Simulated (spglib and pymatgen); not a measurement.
**Nb$_{3}$VSe$_{6}$: a form to analyse**

```yaml
crystal:
  lattice:
    - [6.07608, 0.00000, 0.00000]
    - [-3.03804, 5.26204, 0.00000]
    - [0.00000, 0.00000, 12.81985]
  atoms:
    - { symbol: Nb, position: [0.00000, 0.00000, 0.00000] }
    - { symbol: Nb, position: [0.00000, 0.00000, 0.50000] }
    - { symbol: Nb, position: [0.66667, 0.33333, 0.49994] }
    - { symbol: Nb, position: [0.33333, 0.66667, 0.99994] }
    - { symbol: Nb, position: [0.66667, 0.33333, 0.00006] }
    - { symbol: Nb, position: [0.33333, 0.66667, 0.50006] }
    - { symbol: V, position: [0.66667, 0.33333, 0.75000] }
    - { symbol: V, position: [0.33333, 0.66667, 0.25000] }
    - { symbol: Se, position: [0.33083, 0.99794, 0.87040] }
    - { symbol: Se, position: [0.33289, 0.33083, 0.37040] }
    - { symbol: Se, position: [0.00206, 0.33289, 0.87040] }
    - { symbol: Se, position: [0.66917, 0.00206, 0.37040] }
    - { symbol: Se, position: [0.66711, 0.66917, 0.87040] }
    - { symbol: Se, position: [0.99794, 0.66711, 0.37040] }
    - { symbol: Se, position: [0.00206, 0.66917, 0.62960] }
    - { symbol: Se, position: [0.66917, 0.66711, 0.12960] }
    - { symbol: Se, position: [0.66711, 0.99794, 0.62960] }
    - { symbol: Se, position: [0.99794, 0.33083, 0.12960] }
    - { symbol: Se, position: [0.33083, 0.33289, 0.62960] }
    - { symbol: Se, position: [0.33289, 0.00206, 0.12960] }
```

**Question.** Compute the reciprocal basis b1, b2, b3 (a_i·b_j = 2π δ_ij).

**Answer.** rows in 1/Å:
```
1.0341  0.5970  0.0000
0.0000  1.1941  0.0000
0.0000  0.0000  0.4901
```

Zone volume 0.6052 Å⁻³.

**Question.** How many irreducible k-points remain of a Γ-centred 8×8×4 mesh, with time reversal?

**Answer.** 30 of 256.

Coordinates from mp-1105840 of the Materials Project (computed, not measured). (spglib and pymatgen; tolerance 0.01 Å.)
